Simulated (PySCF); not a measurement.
PySCF input file for C₂H₂, SMILES C=[C] (connectivity only; charge and spin as stated), neutral, multiplicity 1, CAM-B3LYP/def2-TZVPD. Geometry optimised at PBE0-D3(BJ)/def2-TZVPD. The isomer is the one that the SMILES or the coordinates give; other isomers of the formula were not compared.

```python
import numpy as np
from pyscf import gto, scf, dft, lo
from pyscf.data import radii
from pyscf.prop.polarizability import rks as pol

mol = gto.M(
    atom='''
    C     0.00000000    0.00000000   -0.47469812
    C     0.00000000    0.00000000    0.81579055
    H     0.00000000   -0.94009642   -1.02327729
    H     0.00000000    0.94009642   -1.02327729
    ''',
    basis='def2-TZVPD',
    charge=0,
    spin=0,
    symmetry=True,
    max_memory=1600,
    verbose=4,
)
mf = dft.RKS(mol, xc='cam-b3lyp').density_fit(auxbasis='def2-universal-jkfit')
mf.grids.level = 3
mf.conv_tol = 1e-10
mf.max_cycle = 100
mf.kernel()
mf.analyze()

# [left out here: the lines that compute and print the populations, bond orders and multipoles]
```

It prints:

```
PySCF version 2.14.0

[INPUT] verbose = 4
[INPUT] num. atoms = 4
[INPUT] num. electrons = 14
[INPUT] charge = 0
[INPUT] spin (= nelec alpha-beta = 2S) = 0
[INPUT] symmetry True subgroup None
[INPUT] Mole.unit = angstrom
[INPUT] Symbol           X                Y                Z      unit          X                Y                Z       unit  Magmom
[INPUT]  1 C      0.000000000000   0.000000000000  -0.474698120000 AA    0.000000000000   0.000000000000  -0.897049438646 Bohr   0.0
[INPUT]  2 C      0.000000000000   0.000000000000   0.815790550000 AA    0.000000000000   0.000000000000   1.541620714508 Bohr   0.0
[INPUT]  3 H      0.000000000000  -0.940096420000  -1.023277290000 AA    0.000000000000  -1.776524764484  -1.933713827587 Bohr   0.0
[INPUT]  4 H      0.000000000000   0.940096420000  -1.023277290000 AA    0.000000000000   1.776524764484  -1.933713827587 Bohr   0.0

nuclear repulsion = 23.9521995284318
point group symmetry = C2v
symmetry origin: [ 0.00000000e+00  0.00000000e+00 -6.34413157e-17]
symmetry axis x: [1. 0. 0.]
symmetry axis y: [0. 1. 0.]
symmetry axis z: [0. 0. 1.]
num. orbitals of irrep A1 = 41
num. orbitals of irrep A2 = 10
num. orbitals of irrep B1 = 18
num. orbitals of irrep B2 = 23
number of shells = 36
number of NR pGTOs = 126
number of NR cGTOs = 92
basis = def2-TZVPD
ecp = {}


[settings echo left out]
init E= -77.2720504803719
HOMO (A1) = -0.309257547486549  LUMO (B2) = -0.126675935189347  gap/eV = 4.96830
cycle= 1 E= -77.2327633293544  delta_E= 0.0393  |g|= 0.217  |ddm|= 1.52
HOMO (B1) = -0.34534666488143  LUMO (B2) = -0.0483682245468742  gap/eV = 8.08119
cycle= 2 E= -77.2394187475437  delta_E= -0.00666  |g|= 0.153  |ddm|= 0.471
HOMO (A1) = -0.366426365114435  LUMO (B2) = -0.0533968381249257  gap/eV = 8.51797
cycle= 3 E= -77.2442826122972  delta_E= -0.00486  |g|= 0.0417  |ddm|= 0.112
HOMO (B1) = -0.372588103615894  LUMO (B2) = -0.0577832207101266  gap/eV = 8.56628
cycle= 4 E= -77.244708611097  delta_E= -0.000426  |g|= 0.0146  |ddm|= 0.0444
HOMO (B1) = -0.369713838486927  LUMO (B2) = -0.0540317615382932  gap/eV = 8.59015
cycle= 5 E= -77.2447741434143  delta_E= -6.55e-05  |g|= 0.00193  |ddm|= 0.0179
HOMO (B1) = -0.370194911632845  LUMO (B2) = -0.0542764498060693  gap/eV = 8.59658
cycle= 6 E= -77.2447767603324  delta_E= -2.62e-06  |g|= 0.000356  |ddm|= 0.00511
HOMO (B1) = -0.370209717781281  LUMO (B2) = -0.0542411735520188  gap/eV = 8.59794
cycle= 7 E= -77.2447768903677  delta_E= -1.3e-07  |g|= 8.49e-05  |ddm|= 0.00129
HOMO (B1) = -0.370217588314157  LUMO (B2) = -0.0542388980732953  gap/eV = 8.59822
cycle= 8 E= -77.2447768951992  delta_E= -4.83e-09  |g|= 2.09e-05  |ddm|= 0.000204
HOMO (B1) = -0.370217374750134  LUMO (B2) = -0.0542354734384962  gap/eV = 8.59831
cycle= 9 E= -77.2447768953692  delta_E= -1.7e-10  |g|= 1.88e-06  |ddm|= 8.85e-05
HOMO (B1) = -0.370217401003327  LUMO (B2) = -0.0542353947104834  gap/eV = 8.59831
cycle= 10 E= -77.2447768953708  delta_E= -1.61e-12  |g|= 2.24e-07  |ddm|= 1.56e-05
HOMO (B1) = -0.370217396647668  LUMO (B2) = -0.0542353484987837  gap/eV = 8.59831
Extra cycle  E= -77.2447768953709  delta_E= -1.14e-13  |g|= 2.07e-07  |ddm|= 5.91e-07
converged SCF energy = -77.2447768953709
**** SCF Summaries ****
Total Energy =                         -77.244776895370904
Nuclear Repulsion Energy =              23.952199528431752
One-electron Energy =                 -150.061759971616482
Two-electron Energy =                   48.864783547813822
Two-electron Coulomb Energy =           60.264529725356738
DFT Exchange-Correlation Energy =      -11.399746177542918
HOMO-LUMO gap [eV] =                     8.598309487569514
Wave-function symmetry = A1
occupancy for each irrep:     A1   A2   B1   B2
                               5    0    1    1
**** MO energy ****
MO #1 (A1 #1), energy= -10.3161622148766 occ= 2
MO #2 (A1 #2), energy= -10.2583625186323 occ= 2
MO #3 (A1 #3), energy= -0.874030428128076 occ= 2
MO #4 (A1 #4), energy= -0.61773747204467 occ= 2
MO #5 (B2 #1), energy= -0.544187087901714 occ= 2
MO #6 (A1 #5), energy= -0.371771503537069 occ= 2
MO #7 (B1 #1), energy= -0.370217396647668 occ= 2
MO #8 (B2 #2), energy= -0.0542353484987837 occ= 0
MO #9 (A1 #6), energy= 0.0386423954576465 occ= 0
MO #10 (B1 #2), energy= 0.0466369791536505 occ= 0
MO #11 (A1 #7), energy= 0.0827225298381009 occ= 0
MO #12 (B2 #3), energy= 0.103912400662029 occ= 0
MO #13 (A1 #8), energy= 0.134598304382902 occ= 0
MO #14 (A1 #9), energy= 0.164650221168205 occ= 0
MO #15 (B1 #3), energy= 0.182809806995313 occ= 0
MO #16 (A2 #1), energy= 0.183120407425493 occ= 0
MO #17 (B2 #4), energy= 0.208626755868477 occ= 0
MO #18 (B2 #5), energy= 0.248631374891128 occ= 0
MO #19 (B1 #4), energy= 0.249502022499704 occ= 0
MO #20 (A1 #10), energy= 0.24979222796612 occ= 0
MO #21 (A1 #11), energy= 0.265223784047925 occ= 0
MO #22 (A1 #12), energy= 0.284941048077809 occ= 0
MO #23 (A2 #2), energy= 0.302890787965386 occ= 0
MO #24 (B1 #5), energy= 0.327595409125487 occ= 0
MO #25 (B2 #6), energy= 0.344851443206112 occ= 0
MO #26 (A1 #13), energy= 0.353276639988074 occ= 0
MO #27 (A1 #14), energy= 0.379808226116758 occ= 0
MO #28 (B1 #6), energy= 0.403146861354417 occ= 0
MO #29 (A2 #3), energy= 0.428147546037588 occ= 0
MO #30 (B2 #7), energy= 0.438166113722673 occ= 0
MO #31 (A1 #15), energy= 0.450715882877617 occ= 0
MO #32 (B2 #8), energy= 0.480814342324227 occ= 0
MO #33 (A1 #16), energy= 0.501425328043716 occ= 0
MO #34 (A1 #17), energy= 0.514816850415998 occ= 0
MO #35 (B1 #7), energy= 0.575038507197563 occ= 0
MO #36 (B2 #9), energy= 0.588986084386466 occ= 0
MO #37 (A1 #18), energy= 0.609383012159093 occ= 0
MO #38 (A1 #19), energy= 0.716853625458487 occ= 0
MO #39 (B2 #10), energy= 0.716946047379239 occ= 0
MO #40 (A1 #20), energy= 0.80075691331626 occ= 0
MO #41 (A2 #4), energy= 0.808409566321413 occ= 0
MO #42 (A1 #21), energy= 0.89854214264944 occ= 0
MO #43 (B1 #8), energy= 0.912777817113332 occ= 0
MO #44 (A2 #5), energy= 1.0224037076096 occ= 0
MO #45 (B2 #11), energy= 1.08174038497345 occ= 0
MO #46 (A1 #22), energy= 1.09782536054835 occ= 0
MO #47 (A1 #23), energy= 1.16383547000673 occ= 0
MO #48 (B2 #12), energy= 1.19199160196142 occ= 0
MO #49 (B1 #9), energy= 1.20305746396714 occ= 0
MO #50 (A1 #24), energy= 1.38514551455719 occ= 0
MO #51 (B1 #10), energy= 1.49464782923646 occ= 0
MO #52 (A1 #25), energy= 1.60839724696593 occ= 0
MO #53 (B2 #13), energy= 1.66988023326611 occ= 0
MO #54 (A1 #26), energy= 1.80449179828205 occ= 0
MO #55 (B1 #11), energy= 1.81091395541113 occ= 0
MO #56 (B2 #14), energy= 1.8200564534937 occ= 0
MO #57 (B1 #12), energy= 1.9309765686874 occ= 0
MO #58 (A1 #27), energy= 1.95081130593583 occ= 0
MO #59 (A2 #6), energy= 1.99677386413808 occ= 0
MO #60 (A1 #28), energy= 2.02032226434989 occ= 0
MO #61 (B2 #15), energy= 2.12188014623884 occ= 0
MO #62 (A1 #29), energy= 2.31833687917197 occ= 0
MO #63 (A1 #30), energy= 2.45257738636638 occ= 0
MO #64 (B2 #16), energy= 2.52386145090335 occ= 0
MO #65 (B2 #17), energy= 2.60903647350172 occ= 0
MO #66 (B1 #13), energy= 2.66381655464344 occ= 0
MO #67 (B1 #14), energy= 2.69298804964046 occ= 0
MO #68 (A1 #31), energy= 2.73703615535906 occ= 0
MO #69 (B2 #18), energy= 2.75689642813736 occ= 0
MO #70 (A2 #7), energy= 2.80627261315444 occ= 0
MO #71 (A1 #32), energy= 2.96033118038262 occ= 0
MO #72 (B2 #19), energy= 3.04787408446402 occ= 0
MO #73 (A1 #33), energy= 3.05795989320087 occ= 0
MO #74 (B1 #15), energy= 3.1535755815644 occ= 0
MO #75 (A2 #8), energy= 3.16595570689332 occ= 0
MO #76 (A2 #9), energy= 3.21618336236485 occ= 0
MO #77 (A1 #34), energy= 3.27238567523246 occ= 0
MO #78 (B1 #16), energy= 3.290041308602 occ= 0
MO #79 (B2 #20), energy= 3.32131025814437 occ= 0
MO #80 (B1 #17), energy= 3.55663212244838 occ= 0
MO #81 (A1 #35), energy= 3.56930957740951 occ= 0
MO #82 (A2 #10), energy= 3.65526636369482 occ= 0
MO #83 (A1 #36), energy= 3.77797078761393 occ= 0
MO #84 (B2 #21), energy= 3.80991628463029 occ= 0
MO #85 (B2 #22), energy= 4.18302653334493 occ= 0
MO #86 (A1 #37), energy= 4.33132536250503 occ= 0
MO #87 (B1 #18), energy= 4.52052021709355 occ= 0
MO #88 (B2 #23), energy= 4.57742599597522 occ= 0
MO #89 (A1 #38), energy= 4.64036281419814 occ= 0
MO #90 (A1 #39), energy= 4.79348987033147 occ= 0
MO #91 (A1 #40), energy= 21.877481568209 occ= 0
MO #92 (A1 #41), energy= 22.6605668949913 occ= 0
 ** Mulliken pop on meta-lowdin orthogonal AOs  **
 ** Mulliken pop  **
pop of  0 C 1s            1.99988
pop of  0 C 2s            0.99865
pop of  0 C 3s            0.00765
pop of  0 C 4s            0.00165
pop of  0 C 5s            0.00039
pop of  0 C 6s            0.00008
pop of  0 C 2px           1.10106
pop of  0 C 2py           1.11762
pop of  0 C 2pz           1.09371
pop of  0 C 3px           0.00108
pop of  0 C 3py           0.00299
pop of  0 C 3pz           0.00803
pop of  0 C 4px           0.00016
pop of  0 C 4py           0.00026
pop of  0 C 4pz           0.00070
pop of  0 C 3dxy          0.00000
pop of  0 C 3dyz          0.00038
pop of  0 C 3dz^2         0.00371
pop of  0 C 3dxz          0.00121
pop of  0 C 3dx2-y2       0.00217
pop of  0 C 4dxy         -0.00000
pop of  0 C 4dyz          0.00016
pop of  0 C 4dz^2         0.00008
pop of  0 C 4dxz          0.00015
pop of  0 C 4dx2-y2       0.00016
pop of  0 C 5dxy         -0.00000
pop of  0 C 5dyz          0.00000
pop of  0 C 5dz^2         0.00030
pop of  0 C 5dxz          0.00007
pop of  0 C 5dx2-y2       0.00019
pop of  0 C 4f-3          0.00051
pop of  0 C 4f-2         -0.00000
pop of  0 C 4f-1          0.00036
pop of  0 C 4f+0          0.00183
pop of  0 C 4f+1          0.00029
pop of  0 C 4f+2          0.00070
pop of  0 C 4f+3          0.00022
pop of  1 C 1s            1.99990
pop of  1 C 2s            1.57411
pop of  1 C 3s            0.01769
pop of  1 C 4s            0.00064
pop of  1 C 5s            0.00020
pop of  1 C 6s            0.00007
pop of  1 C 2px           0.88933
pop of  1 C 2py           0.13879
pop of  1 C 2pz           1.36480
pop of  1 C 3px           0.00001
pop of  1 C 3py           0.00318
pop of  1 C 3pz           0.00337
pop of  1 C 4px           0.00082
pop of  1 C 4py           0.00000
pop of  1 C 4pz           0.00329
pop of  1 C 3dxy         -0.00000
pop of  1 C 3dyz          0.00017
pop of  1 C 3dz^2         0.00954
pop of  1 C 3dxz          0.00363
pop of  1 C 3dx2-y2       0.00005
pop of  1 C 4dxy         -0.00000
pop of  1 C 4dyz          0.00026
pop of  1 C 4dz^2         0.00037
pop of  1 C 4dxz          0.00000
pop of  1 C 4dx2-y2       0.00001
pop of  1 C 5dxy          0.00000
pop of  1 C 5dyz          0.00008
pop of  1 C 5dz^2         0.00042
pop of  1 C 5dxz          0.00008
pop of  1 C 5dx2-y2       0.00001
pop of  1 C 4f-3          0.00000
pop of  1 C 4f-2          0.00000
pop of  1 C 4f-1          0.00000
pop of  1 C 4f+0          0.00064
pop of  1 C 4f+1          0.00002
pop of  1 C 4f+2          0.00003
pop of  1 C 4f+3          0.00001
pop of  2 H 1s            0.80687
pop of  2 H 2s            0.00636
pop of  2 H 3s            0.00287
pop of  2 H 2px           0.00069
pop of  2 H 2py           0.00073
pop of  2 H 2pz           0.00108
pop of  2 H 3px           0.00024
pop of  2 H 3py           0.00045
pop of  2 H 3pz           0.00174
pop of  3 H 1s            0.80687
pop of  3 H 2s            0.00636
pop of  3 H 3s            0.00287
pop of  3 H 2px           0.00069
pop of  3 H 2py           0.00073
pop of  3 H 2pz           0.00108
pop of  3 H 3px           0.00024
pop of  3 H 3py           0.00045
pop of  3 H 3pz           0.00174
 [note: PySCF takes these on meta-Lowdin orbitals]
 ** Mulliken atomic charges  **
charge of    0C =     -0.34640
charge of    1C =     -0.01152
charge of    2H =      0.17896
charge of    3H =      0.17896
Dipole moment(X, Y, Z, Debye):  0.00000, -0.00000, -2.51376
Mulliken charges [-0.3985 -0.1084  0.2534  0.2534] spin [0. 0. 0. 0.]
lowdin charges [-0.1817  0.0766  0.0526  0.0526] spin [0. 0. 0. 0.]
meta_lowdin charges [-0.3464 -0.0115  0.179   0.179 ] spin [0. 0. 0. 0.]
IAO charges [-0.4152 -0.0065  0.2108  0.2108] spin [0. 0. 0. 0.]
bond order C1-C2: Mayer 1.868, Wiberg (Lowdin) 2.736
bond order C1-H3: Mayer 0.865, Wiberg (Lowdin) 0.901
bond order C2-H3: Mayer 0.117, Wiberg (Lowdin) 0.335
bond order C1-H4: Mayer 0.865, Wiberg (Lowdin) 0.901
bond order C2-H4: Mayer 0.117, Wiberg (Lowdin) 0.335
bond order H3-H4: Mayer -0.001, Wiberg (Lowdin) 0.124
dipole / D [ 0.     -0.     -2.5138] traceless quadrupole (Buckingham) / D A [[-1.9654  0.      0.    ]
 [ 0.      3.8689 -0.    ]
 [ 0.     -0.     -1.9036]]
ESP charges [-0.3168 -0.1867  0.2517  0.2517]
Isotropic polarizability 24.2362974622
Polarizability anisotropy 8.89600720292
```

The calculation finished and met its thresholds.
